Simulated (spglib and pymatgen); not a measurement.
# Zr₂Ir in I4/mcm

Space group I4/mcm (No. 140); a = 6.5018 Å, b = 6.5018 Å, c = 5.7937 Å, α = 90.00°, β = 90.00°, γ = 90.00°

```tsv
atom	site	symmetry	x	y	z
Zr	8h	m.2m	0.3260	0.1740	0.0000
Ir	4a	422	0.0000	0.0000	0.2500
```

Describe the stacking of atomic layers parallel to (110) and the surface mesh of an ideal cut.

Surface mesh 5.434 Å × 5.434 Å, angle 115.6°, area 26.64 Å². The stacking repeats (up to a lateral shift) every 4.597 Å. Layers (atoms within 0.1 Å grouped), per mesh:

```
layer  height (Å)  atoms  gap to next (Å)
-----  ----------  -----  ---------------
1            0.00    Zr2             1.60
2            1.60     Zr             0.70
3            2.30    Ir2             0.70
4            3.00     Zr             1.60
```

Structure: Materials Project mp-1077297, relaxed with DFT. (spglib and pymatgen; tolerance 0.01 Å.)
